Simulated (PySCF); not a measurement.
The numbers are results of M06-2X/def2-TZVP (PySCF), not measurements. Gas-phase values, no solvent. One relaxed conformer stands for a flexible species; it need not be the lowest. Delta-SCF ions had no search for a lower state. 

Reference species (SMILES): `CC1=CO1` (neutral, multiplicity 1).

```yaml
HOMO: -6.98 eV
vertical ionisation energy (Delta-SCF): 8.17 eV
HOMO–LUMO gap: 8.09 eV
```

After one change: the HOMO falls by 2.26 eV; the vertical ionisation energy (Delta-SCF) rises by 1.98 eV; the HOMO–LUMO gap increases by 0.30 eV.

Question: What was changed between the two runs? The new species is one of these.
(A) `C=C1CO1`
(B) `C1[C@@H]2O[C@H]12`
(C) `CC#CO`
(D) `C=CC=O` (C–C–C–O torsion 180°)

Answer: D, `C=CC=O` (C–C–C–O torsion 180°)
